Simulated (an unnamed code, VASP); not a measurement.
# Cross-check of SnTe2 between VASP and the unnamed code

Aim: how closely do two programs agree when they are given the same cell, functional and k mesh? The cell is taken from a series of runs on this material, whose earlier steps may have relaxed, scaled, displaced or heated it; both programs get it as it stands.

Program: the unnamed code. Level of theory: plane waves, with VASP 6.6.1 beside it; PBE. Results are calculated unless marked as measured.

### 1. The structure

The cell holds 3 atoms: 1 Sn and 2 Te. Cell: a = 3.726 Å, b = 3.783 Å, c = 32.411 Å, α = 90.0°, β = 90.0°, γ = 119.5°. Vacuum lies along c.

As a file:

```xyz
3
Lattice="3.7261 0.0000 0.0000 -1.8631 3.2928 0.0000 0.0000 0.0000 32.4110" Properties=species:S:1:pos:R:3
Sn    0.0000    2.2132   10.0000
Te    1.8631    1.0886   12.1637
Te    1.8631    1.0886    7.8363
```

### 2. VASP: zone-centre phonons, PBE, pair 1

Second derivatives magnify differences that forces hide, and they need a tight electronic threshold.

Lines of VASP's logs that name or quote its potential files are left out.

INCAR

```
SYSTEM = SnTe2
PREC = Accurate
ENCUT = 500
EDIFF = 1E-08
NELM = 120
ISMEAR = 1
SIGMA = 0.2
LREAL = .FALSE.
ALGO = Normal
GGA = PE
NBANDS = 19
LORBIT = 11
LWAVE = .FALSE.
LCHARG = .FALSE.
ISIF = 2
IBRION = 8
LASPH = .TRUE.
GGA_COMPAT = .FALSE.
NELMDL = -8
KPAR = 2
```

POSCAR

```
SnTe2
1.0
    3.7261387978      0.0000000000      0.0000000000
   -1.8630693989      3.2927865887      0.0000000000
    0.0000000000      0.0000000000     32.4109654800
Sn Te
1 2
Direct
    0.3360689703      0.6721379405      0.3085375537
    0.6652988482      0.3305976964      0.3752971766
    0.6652988482      0.3305976964      0.2417779309
```

KPOINTS

```
Automatic mesh
0
Gamma
12 12 1
0 0 0
```

PAW data sets: Sn_d and Te (PBE family, release 64).

Run with:

```bash
$ mpirun -np 2 vasp_std
```

Numbers of over 12 decimals in the logs are rounded to 6 here.

What it wrote:

```text
[banner, memory and clock lines left out]
running    2 mpi-ranks, on    1 nodes
 distrk:  each k-point on    1 cores,    2 groups
 distr:  one band on    1 cores,    1 groups

 POSCAR found type information on POSCAR SnTe
 POSCAR found :  2 types and       3 ions
 LDA part: xc-table for (Slater+PW92), standard interpolation
 POSCAR, INCAR and KPOINTS ok, starting setup
 FFT: planning ... GRIDC
 FFT: planning ... GRID_SOFT
 FFT: planning ... GRID
 WAVECAR not read
 entering main loop
       N       E                     dE             d eps       ncg     rms          rms(c)
DAV:   1     0.158265903992E+03    0.15827E+03   -0.10001E+04  1970   0.977E+02
DAV:   2     0.496003654237E+01   -0.15331E+03   -0.14885E+03  2209   0.205E+02
DAV:   3    -0.933534737573E+01   -0.14295E+02   -0.14214E+02  2096   0.757E+01
DAV:   4    -0.983604182286E+01   -0.50069E+00   -0.49974E+00  2404   0.157E+01
DAV:   5    -0.984618450533E+01   -0.10143E-01   -0.10142E-01  2407   0.221E+00
DAV:   6    -0.984648331797E+01   -0.29881E-03   -0.29881E-03  2415   0.277E-01
DAV:   7    -0.984649539644E+01   -0.12078E-04   -0.12078E-04  2500   0.529E-02
DAV:   8    -0.984649585577E+01   -0.45933E-06   -0.45951E-06  2383   0.806E-03    0.661E+00
DAV:   9    -0.980924953524E+01    0.37246E-01   -0.48090E-02  2137   0.226E+00    0.391E+00
DAV:  10    -0.979595873507E+01    0.13291E-01   -0.57203E-02  2078   0.180E+00    0.209E-01
DAV:  11    -0.979575385861E+01    0.20488E-03   -0.67323E-03  1860   0.688E-01    0.236E-01
DAV:  12    -0.979560028599E+01    0.15357E-03   -0.32840E-04  2489   0.130E-01    0.108E-01
DAV:  13    -0.979544561869E+01    0.15467E-03   -0.12771E-04  2124   0.844E-02    0.500E-02
DAV:  14    -0.979540445519E+01    0.41163E-04   -0.71641E-05  2077   0.337E-02    0.118E-02
[...]
DAV:  22    -0.979570829802E+01   -0.32615E-05   -0.94227E-08  1541   0.850E-04    0.100E-03
DAV:  23    -0.979570860423E+01   -0.30622E-06   -0.10106E-10  1777   0.173E-04    0.505E-04
DAV:  24    -0.979570952777E+01   -0.92353E-06   -0.13168E-08  1418   0.329E-04    0.360E-04
DAV:  25    -0.979570967550E+01   -0.14774E-06    0.85000E-10  1686   0.125E-04    0.227E-04
DAV:  26    -0.979570995137E+01   -0.27587E-06   -0.72361E-10  1427   0.116E-04    0.850E-05
DAV:  27    -0.979570996289E+01   -0.11521E-07    0.12919E-09  1513   0.385E-05    0.556E-05
DAV:  28    -0.979570999541E+01   -0.32516E-07    0.12274E-09  1230   0.481E-05    0.142E-05
DAV:  29    -0.979571000138E+01   -0.59736E-08    0.13029E-09  1343   0.350E-05
   1 F= -.97957100E+01 E0= -.97972059E+01  d E =0.448772E-02
 Linear response reoptimize wavefunctions to high precision
DAV:   1    -0.979571000514E+01   -0.37639E-08    0.13240E-09  1329   0.184E-05
DAV:   2    -0.979571000516E+01   -0.16371E-10    0.13329E-09  1203   0.748E-06
DAV:   3    -0.979571000520E+01   -0.38199E-10    0.13297E-09  1138   0.433E-06
 Linear response DOF=           6
 Linear response progress:
  Degree of freedom:   1/  6
       N       E                     dE             d eps       ncg     rms          rms(c)
RMM:   1    -0.208731840501E+00   -0.20873E+00    0.52474E-01  3308   0.118E+01
RMM:   2    -0.213565668258E+00   -0.48338E-02   -0.13197E-02  5008   0.858E-01    0.520E-02
RMM:   3    -0.213537541372E+00    0.28127E-04   -0.11713E-03  5390   0.228E-01    0.245E-02
RMM:   4    -0.213374960461E+00    0.16258E-03   -0.94007E-05  5641   0.693E-02    0.132E-02
RMM:   5    -0.213279819522E+00    0.95141E-04   -0.11991E-05  5408   0.248E-02    0.290E-03
RMM:   6    -0.213267371596E+00    0.12448E-04   -0.16175E-06  5977   0.973E-03    0.124E-03
RMM:   7    -0.213272616252E+00   -0.52447E-05    0.21824E-07  5980   0.367E-03    0.161E-04
RMM:   8    -0.213271629219E+00    0.98703E-06    0.27832E-07  6083   0.152E-03    0.125E-04
RMM:   9    -0.213271481629E+00    0.14759E-06    0.15714E-07  5940   0.713E-04    0.458E-05
RMM:  10    -0.213271452390E+00    0.29239E-07    0.11057E-07  6208   0.326E-04    0.144E-05
RMM:  11    -0.213271462603E+00   -0.10213E-07    0.90287E-08  6278   0.159E-04    0.119E-05
RMM:  12    -0.213271457036E+00    0.55666E-08    0.52894E-08  6114   0.830E-05    0.750E-06
 first order change of Fermi-energy  -0.11937E-03
 force on displaced ion       1 direction 1 :  -2.145   0.003   0.000
 Linear response progress:
  Degree of freedom:   2/  6
       N       E                     dE             d eps       ncg     rms          rms(c)
RMM:   1    -0.209067942360E+00   -0.20907E+00    0.51017E-01  1925   0.117E+01
RMM:   2    -0.213987318184E+00   -0.49194E-02   -0.13065E-02  2890   0.853E-01    0.536E-02
RMM:   3    -0.213960770416E+00    0.26548E-04   -0.11689E-03  3118   0.226E-01    0.255E-02
RMM:   4    -0.213800294663E+00    0.16048E-03   -0.95584E-05  3265   0.691E-02    0.137E-02
RMM:   5    -0.213705270688E+00    0.95024E-04   -0.12276E-05  3217   0.252E-02    0.282E-03
RMM:   6    -0.213696235772E+00    0.90349E-05   -0.14828E-06  3543   0.925E-03    0.133E-03
RMM:   7    -0.213701148707E+00   -0.49129E-05   -0.22711E-07  3451   0.348E-03    0.223E-04
RMM:   8    -0.213700302272E+00    0.84643E-06   -0.11118E-07  3485   0.147E-03    0.106E-04
RMM:   9    -0.213700081488E+00    0.22078E-06   -0.26788E-08  3440   0.660E-04    0.369E-05
RMM:  10    -0.213699888600E+00    0.19289E-06    0.16639E-08  3586   0.302E-04    0.170E-05
RMM:  11    -0.213699917303E+00   -0.28704E-07    0.72756E-09  3473   0.147E-04    0.741E-06
RMM:  12    -0.213699923611E+00   -0.63079E-08    0.52475E-09  3532   0.783E-05    0.425E-06
 first order change of Fermi-energy  -0.54527E-01
 force on displaced ion       1 direction 2 :   0.000  -2.215   0.000
 Linear response progress:
  Degree of freedom:   3/  6
       N       E                     dE             d eps       ncg     rms          rms(c)
RMM:   1    -0.241112174195E+00   -0.24111E+00    0.32596E-01  1954   0.102E+01
RMM:   2    -0.245881443221E+00   -0.47693E-02   -0.13875E-02  2940   0.851E-01    0.123E-01
RMM:   3    -0.245824788266E+00    0.56655E-04   -0.11576E-03  3161   0.238E-01    0.646E-02
RMM:   4    -0.245616047010E+00    0.20874E-03   -0.13446E-04  3283   0.803E-02    0.205E-02
RMM:   5    -0.245598570919E+00    0.17476E-04   -0.41157E-05  3172   0.320E-02    0.152E-02
RMM:   6    -0.245581905298E+00    0.16666E-04   -0.63645E-06  3311   0.130E-02    0.555E-03
RMM:   7    -0.245598312623E+00   -0.16407E-04   -0.53872E-06  3148   0.627E-03    0.118E-03
RMM:   8    -0.245593887572E+00    0.44251E-05   -0.66190E-07  3429   0.260E-03    0.816E-04
RMM:   9    -0.245592059545E+00    0.18280E-05   -0.94121E-07  3162   0.141E-03    0.171E-04
RMM:  10    -0.245592106288E+00   -0.46743E-07   -0.82834E-07  3379   0.620E-04    0.221E-04
RMM:  11    -0.245592455998E+00   -0.34971E-06   -0.75530E-07  3052   0.564E-04    0.879E-05
RMM:  12    -0.245592112298E+00    0.34370E-06   -0.19058E-07  3350   0.254E-04    0.422E-05
RMM:  13    -0.245591778458E+00    0.33384E-06    0.79462E-08  3218   0.198E-04    0.301E-05
RMM:  14    -0.245591931091E+00   -0.15263E-06   -0.16746E-07  3284   0.142E-04    0.284E-05
RMM:  15    -0.245591922183E+00    0.89086E-08   -0.13494E-08  3355   0.128E-04    0.132E-05
 first order change of Fermi-energy  -0.43343E-03
 force on displaced ion       1 direction 3 :   0.000   0.005  -3.705
 Linear response progress:
  Degree of freedom:   4/  6
       N       E                     dE             d eps       ncg     rms          rms(c)
RMM:   1    -0.395999275194E-01   -0.39600E-01    0.32874E-02  6321   0.818E-01
RMM:   2    -0.392775840856E-01    0.32234E-03   -0.19491E-03  5042   0.228E-01    0.325E-02
RMM:   3    -0.392836340247E-01   -0.60499E-05   -0.13887E-04  5751   0.638E-02    0.219E-02
RMM:   4    -0.392689761624E-01    0.14658E-04   -0.10112E-05  5541   0.175E-02    0.992E-03
RMM:   5    -0.392566198666E-01    0.12356E-04   -0.17300E-06  5560   0.891E-03    0.163E-03
RMM:   6    -0.392530143940E-01    0.36055E-05   -0.35798E-07  5965   0.256E-03    0.133E-03
RMM:   7    -0.392503528997E-01    0.26615E-05   -0.57571E-07  5579   0.108E-03    0.360E-04
RMM:   8    -0.392489525603E-01    0.14003E-05   -0.68286E-08  5831   0.401E-04    0.833E-05
RMM:   9    -0.392490648762E-01   -0.11232E-06   -0.10293E-08  6139   0.125E-04    0.512E-05
RMM:  10    -0.392491531641E-01   -0.88288E-07    0.44601E-08  5950   0.505E-05    0.662E-06
RMM:  11    -0.392491364003E-01    0.16764E-07    0.16916E-08  6318   0.182E-05    0.362E-06
RMM:  12    -0.392491282834E-01    0.81170E-08   -0.11968E-08  5878   0.794E-06    0.901E-07
 first order change of Fermi-energy  -0.19353E-03
 force on displaced ion       2 direction 1 :  -1.239  -0.009  -0.001
 Linear response progress:
  Degree of freedom:   5/  6
       N       E                     dE             d eps       ncg     rms          rms(c)
RMM:   1    -0.402653987860E-01   -0.40265E-01    0.34018E-02  3659   0.831E-01
RMM:   2    -0.399006235298E-01    0.36478E-03   -0.19999E-03  2917   0.233E-01    0.337E-02
RMM:   3    -0.399122159632E-01   -0.11592E-04   -0.14848E-04  3338   0.661E-02    0.233E-02
RMM:   4    -0.399039680961E-01    0.82479E-05   -0.10444E-05  3276   0.173E-02    0.121E-02
RMM:   5    -0.398983464713E-01    0.56216E-05   -0.21468E-06  3240   0.101E-02    0.394E-03
RMM:   6    -0.398962220677E-01    0.21244E-05   -0.44754E-07  3376   0.346E-03    0.140E-03
RMM:   7    -0.398936490701E-01    0.25730E-05   -0.39516E-08  3251   0.134E-03    0.418E-04
RMM:   8    -0.398923089324E-01    0.13401E-05    0.23723E-08  3312   0.466E-04    0.660E-05
RMM:   9    -0.398922845310E-01    0.24401E-07   -0.49328E-08  3601   0.148E-04    0.321E-05
RMM:  10    -0.398923219209E-01   -0.37390E-07    0.50810E-08  3524   0.491E-05    0.105E-05
RMM:  11    -0.398923156545E-01    0.62664E-08    0.31733E-08  3468   0.204E-05    0.371E-06
 first order change of Fermi-energy   0.26791E-01
 force on displaced ion       2 direction 2 :   0.000  -1.284   0.036
 Linear response progress:
  Degree of freedom:   6/  6
       N       E                     dE             d eps       ncg     rms          rms(c)
RMM:   1    -0.794684463504E-01   -0.79468E-01    0.63106E-02  3574   0.999E-01
RMM:   2    -0.791404973391E-01    0.32795E-03   -0.31494E-03  3107   0.260E-01    0.835E-02
RMM:   3    -0.791408406084E-01   -0.34327E-06   -0.21064E-04  3183   0.777E-02    0.511E-02
RMM:   4    -0.791871774634E-01   -0.46337E-04   -0.61696E-05  3079   0.374E-02    0.333E-02
RMM:   5    -0.791248989235E-01    0.62279E-04   -0.18038E-05  3093   0.188E-02    0.106E-02
RMM:   6    -0.791230206742E-01    0.18782E-05   -0.10675E-06  3295   0.659E-03    0.677E-03
RMM:   7    -0.791209018039E-01    0.21189E-05   -0.23801E-07  3210   0.302E-03    0.646E-04
RMM:   8    -0.791213758871E-01   -0.47408E-06   -0.53147E-08  3278   0.914E-04    0.370E-04
RMM:   9    -0.791215842403E-01   -0.20835E-06   -0.20342E-08  3293   0.430E-04    0.137E-04
RMM:  10    -0.791218596147E-01   -0.27537E-06   -0.60877E-08  3214   0.205E-04    0.830E-05
RMM:  11    -0.791222904287E-01   -0.43081E-06    0.16380E-08  3014   0.245E-04    0.500E-05
RMM:  12    -0.791224341487E-01   -0.14372E-06    0.12355E-08  3415   0.113E-04    0.384E-05
RMM:  13    -0.791226617707E-01   -0.22762E-06   -0.10216E-07  3182   0.115E-04    0.148E-05
RMM:  14    -0.791227101269E-01   -0.48356E-07    0.32884E-08  3350   0.629E-05    0.662E-06
RMM:  15    -0.791227400527E-01   -0.29926E-07   -0.70962E-08  3369   0.381E-05    0.666E-06
RMM:  16    -0.791227551622E-01   -0.15110E-07    0.36971E-08  3179   0.295E-05    0.209E-06
RMM:  17    -0.791227579918E-01   -0.28296E-08   -0.19665E-08  3139   0.151E-05    0.213E-06
 first order change of Fermi-energy   0.59701E+00
 force on displaced ion       2 direction 3 :  -0.000   0.033  -3.562
 Linear response finished
```

Parts of OUTCAR (step 2):

```text
ion  position               nearest neighbor table
   1  0.336  0.672  0.309-   3 3.06   2 3.06   3 3.07   3 3.07   2 3.07   2 3.07
   2  0.665  0.331  0.375-   1 3.06   1 3.07   1 3.07
   3  0.665  0.331  0.242-   1 3.06   1 3.07   1 3.07

  LATTYP: Found a base centered orthorhombic cell.
 ALAT       =     3.7261387978
 B/A-ratio  =     1.7673987832
 C/A-ratio  =     8.6982711162

 Subroutine GETGRP returns: Found  4 space group operations
 (whereof  2 operations were pure point group operations)

The static configuration has the point symmetry C_1h.
 The point group associated with its full space group is C_2v.

 Found     43 irreducible k-points:

   k-points           NKPTS =     43   k-points in BZ     NKDIM =     43   number of bands    NBANDS=     19

   dimension x,y,z NGX =    28 NGY =   28 NGZ =  240
   dimension x,y,z NGXF=    56 NGYF=   56 NGZF=  480

   ENCUT  =  500.0 eV  36.75 Ry    6.06 a.u.   6.79  6.90 59.09*2*pi/ulx,y,z

   NELECT =      26.0000    total number of electrons

 k-points in reciprocal lattice and weights: Automatic mesh
   0.00000000  0.00000000  0.00000000       0.007
   0.08333333  0.00000000  0.00000000       0.028
   0.16666667  0.00000000  0.00000000       0.028
   0.25000000  0.00000000  0.00000000       0.028
   0.33333333  0.00000000  0.00000000       0.028
   0.41666667 -0.00000000  0.00000000       0.028
   0.50000000  0.00000000  0.00000000       0.014
   0.00000000  0.08333333  0.00000000       0.014
   0.08333333  0.08333333  0.00000000       0.028
[...]
0.16666667  0.41666667  0.00000000       0.014
   0.00000000  0.50000000  0.00000000       0.007

 average (electrostatic) potential at core
       1-109.2538       2 -96.6220       3 -96.6221

  Total        0.3696052      0.5278550      0.0091818      0.0000000      0.0000000      0.0000000
  in kB        1.4891350      2.1267217      0.0369935      0.0000000      0.0000000      0.0000000
  external PRESSURE =       1.2176167 kB  Pullay stress =       0.0000000 kB

  energy-cutoff  :      500.00
  volume of cell :      397.66
      direct lattice vectors                 reciprocal lattice vectors
     3.726138798  0.000000000  0.000000000     0.268374329  0.151847071  0.000000000
    -1.863069399  3.292786589  0.000000000     0.000000000  0.303694143  0.000000000
     0.000000000  0.000000000 32.410965480     0.000000000  0.000000000  0.030853755

 POSITION                                       TOTAL-FORCE (eV/Angst)
 -----------------------------------------------------------------------------------
      0.00000      2.21321     10.00000         0.000000     -0.000636      0.000000
      1.86307      1.08859     12.16374        -0.000000      0.000318      0.005222
      1.86307      1.08859      7.83626        -0.000000      0.000318     -0.005222
 -----------------------------------------------------------------------------------
    total drift:                                0.000000     -0.000928      0.000072

 Eigenvectors and eigenvalues of the dynamical matrix
 ----------------------------------------------------

   1 f  =    3.339659 THz    20.983697 2PiTHz  111.399035 cm-1    13.811714 meV
             X         Y         Z           dx          dy          dz
      0.000000  2.213207 10.000000     0.000000    0.000000   -0.827016
      1.863069  1.088588 12.163744    -0.000000    0.005633    0.397480
      1.863069  1.088588  7.836256    -0.000000   -0.005633    0.397480

   2 f  =    3.185321 THz    20.013964 2PiTHz  106.250883 cm-1    13.173425 meV
             X         Y         Z           dx          dy          dz
      0.000000  2.213207 10.000000     0.000000    0.070280   -0.000000
      1.863069  1.088588 12.163744    -0.000000   -0.034421    0.704518
      1.863069  1.088588  7.836256    -0.000000   -0.034421   -0.704518

   3 f  =    2.584928 THz    16.241582 2PiTHz   86.223918 cm-1    10.690398 meV
             X         Y         Z           dx          dy          dz
      0.000000  2.213207 10.000000     0.000000    0.821643    0.000000
      1.863069  1.088588 12.163744    -0.000000   -0.398494   -0.060451
      1.863069  1.088588  7.836256    -0.000000   -0.398494    0.060451

   4 f  =    2.553607 THz    16.044784 2PiTHz   85.179149 cm-1    10.560864 meV
             X         Y         Z           dx          dy          dz
      0.000000  2.213207 10.000000     0.822971   -0.000000    0.000000
      1.863069  1.088588 12.163744    -0.401696    0.000000   -0.000000
      1.863069  1.088588  7.836256    -0.401696    0.000000   -0.000000

   5 f  =    1.665256 THz    10.463112 2PiTHz   55.546959 cm-1     6.886942 meV
             X         Y         Z           dx          dy          dz
      0.000000  2.213207 10.000000    -0.000000    0.000000   -0.006825
      1.863069  1.088588 12.163744     0.000000   -0.707084    0.002920
      1.863069  1.088588  7.836256    -0.000000    0.707084    0.002920

   6 f  =    1.625721 THz    10.214703 2PiTHz   54.228199 cm-1     6.723437 meV
             X         Y         Z           dx          dy          dz
      0.000000  2.213207 10.000000     0.000000   -0.000000    0.000000
      1.863069  1.088588 12.163744     0.707107    0.000000   -0.000000
      1.863069  1.088588  7.836256    -0.707107   -0.000000    0.000000

   7 f/i=    0.005367 THz     0.033724 2PiTHz    0.179033 cm-1     0.022197 meV
             X         Y         Z           dx          dy          dz
      0.000000  2.213207 10.000000    -0.000000    0.000000    0.562137
      1.863069  1.088588 12.163744    -0.000000   -0.000297    0.584808
      1.863069  1.088588  7.836256    -0.000000    0.000297    0.584808

   8 f/i=    0.007050 THz     0.044294 2PiTHz    0.235152 cm-1     0.029155 meV
             X         Y         Z           dx          dy          dz
      0.000000  2.213207 10.000000     0.000000    0.565654   -0.000000
      1.863069  1.088588 12.163744     0.000000    0.583111    0.000276
      1.863069  1.088588  7.836256     0.000000    0.583111   -0.000276

   9 f/i=    0.014331 THz     0.090042 2PiTHz    0.478017 cm-1     0.059266 meV
             X         Y         Z           dx          dy          dz
      0.000000  2.213207 10.000000     0.568083   -0.000000    0.000000
      1.863069  1.088588 12.163744     0.581928   -0.000000    0.000000
      1.863069  1.088588  7.836256     0.581928   -0.000000    0.000000

 ELASTIC MODULI CONTR FROM IONIC RELAXATION (kBar)
 Direction    XX          YY          ZZ          XY          YZ          ZX
 --------------------------------------------------------------------------------
 XX         -30.1933     -4.1460    -57.3615     -0.0000      0.0000     -0.0000
 YY          -4.1460    -38.5310    -66.1649      0.0000     -0.0000      0.0000
 ZZ         -57.3615    -66.1649   -198.4747      0.0000      0.0000      0.0000
 XY          -0.0000      0.0000      0.0000    -14.9679      0.0000     -0.0000
 YZ           0.0000     -0.0000      0.0000      0.0000     -8.3425      0.0000
 ZX          -0.0000      0.0000      0.0000      0.0000      0.0000    -79.8495
 --------------------------------------------------------------------------------
```

(Part 1 of 2 ends here.)

[Lines on the potential files, build, host, timing and source positions are cut from VASP's logs without a mark.]

[Logs are printed without paths, hosts, clocks, repeated set-up lines and the standing remarks that a program may print on its own settings, such as how far it seeks lower states.]

[Hosts, paths, dates, database ids (printed as entryN), source tags and the programs' standing remarks are cut or masked in the printed files.]

[VASP runs that did not converge can be left out without a line of their own.]
